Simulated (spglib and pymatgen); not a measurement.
A powder of Ca2Ga7Au is tetragonal.

Simulated powder pattern, Cu Kα, λ = 1.54184 Å (kinematic, ideal powder, no thermal factors, no anomalous dispersion; the 18 strongest lines at most, above 1 %, up to 2θ = 90°):

```
2θ (°)  I/Imax (%)
------  ----------
7.88            41
15.80           23
22.64           78
26.54           13
30.14           14
32.07           53
34.21          100
43.15           75
44.46           80
45.87           46
49.27           21
54.76           22
62.67           24
64.79           32
67.07           12
73.37           20
80.05           28
82.80           16
```

Assign Miller indices and find the cell.

Centring P, a = b = 4.193 Å, c = 11.220 Å, α = β = γ = 90.00°. Lines: 7.88° (001), 15.80° (002), 22.64° (101), 26.54° (102), 30.14° (110), 32.07° (103), 34.21° (112), 43.15° (200), 44.46° (114), 45.87° (105), 49.27° (211), 54.76° (213), 62.67° (220), 64.79° (215), 67.07° (206), 73.37° (312), 80.05° (314), 82.80° (208). The structure behind the pattern has space group P4mm (No. 99); the lines alone need not fix it.

Coordinates from mp-1227436 of the Materials Project (computed, not measured). Worked out with spglib and pymatgen to 0.01 Å.
